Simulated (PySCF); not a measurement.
Gas-phase reaction: 2 SiH + 4 H + SiCl3 = 3 SiH2Cl

Energies from PySCF (xtb for GFN2), thermal terms from the rigid-rotor harmonic-oscillator model, ideal gas at 1 bar. † marks an energy on the PBE0/def2-TZVP geometry and frequencies; other levels use their own. MP2 and CCSD(T) freeze the core. Open shells (unrestricted): SiH (multiplicity 2), H (multiplicity 2), SiCl3 (multiplicity 2), SiH2Cl (multiplicity 2). GFN2 has no spin-polarisation term. Spin-orbit splitting is ignored; it lowers the true energy and changes the entropy of SiH. SiH2Cl: computed as isolated molecules; such fragments, hydroxides, amides, oligomers or adducts are transient or little studied in the gas. MP2 isn't extrapolated to the basis-set limit. CCSD(T) isn't extrapolated to the basis-set limit. Warning, large T1 diagnostic: SiH (CCSD(T)/def2-TZVPP†).

GFN2-xTB gives ΔH°(298 K) = -1501 kJ.

Question: What do CCSD(T)/def2-TZVPP†, MP2/def2-TZVPP†, CCSD(T)/def2-SVP† give?

Answer: CCSD(T)/def2-TZVPP†: -1191 kJ; MP2/def2-TZVPP†: -1179 kJ; CCSD(T)/def2-SVP†: -1144 kJ. For scale, ΔH°(298 K) is -1501 kJ at this level, -1196 kJ at ωB97M-V/def2-TZVP†, and runs from -1501 to -979 kJ over the 20 levels computed († marks an energy on the PBE0/def2-TZVP geometry).
